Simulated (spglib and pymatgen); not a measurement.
# CeIn2Ir in Cmcm

```cif
data_Ce4In8Ir4
_chemical_formula_sum 'Ce4 In8 Ir4'
_space_group_name_H-M_alt 'Cmcm'
_space_group_IT_number 63
_space_group_name_Hall '-C 2c 2'
_cell_length_a 4.38686
_cell_length_b 10.10129
_cell_length_c 8.22433
_cell_angle_alpha 90.000
_cell_angle_beta 90.000
_cell_angle_gamma 90.000
loop_
_atom_site_label
_atom_site_type_symbol
_atom_site_symmetry_multiplicity
_atom_site_Wyckoff_symbol
_atom_site_fract_x
_atom_site_fract_y
_atom_site_fract_z
_atom_site_occupancy
Ce1 Ce 4 c 0.00000 0.06841 0.25000 1
In1 In 8 f 0.00000 0.35639 0.04992 1
Ir1 Ir 4 c 0.00000 0.21671 0.75000 1
```

### Question
What layers does a cut along (010) meet, and what is the surface unit cell?

### Answer
Surface mesh 4.387 Å × 8.224 Å, angle 90.0°, area 36.08 Å². The stacking repeats (up to a lateral shift) every 5.051 Å. Layers (atoms within 0.1 Å grouped), per mesh:

```
layer  height (Å)  atoms  gap to next (Å)
-----  ----------  -----  ---------------
1            0.00     Ce             0.76
2            0.76    In2             0.74
3            1.50     Ir             0.67
4            2.17     Ir             0.74
5            2.91    In2             0.76
6            3.67     Ce             1.38
```

Coordinates from mp-21278 of the Materials Project (computed, not measured). (spglib and pymatgen; tolerance 0.01 Å.)
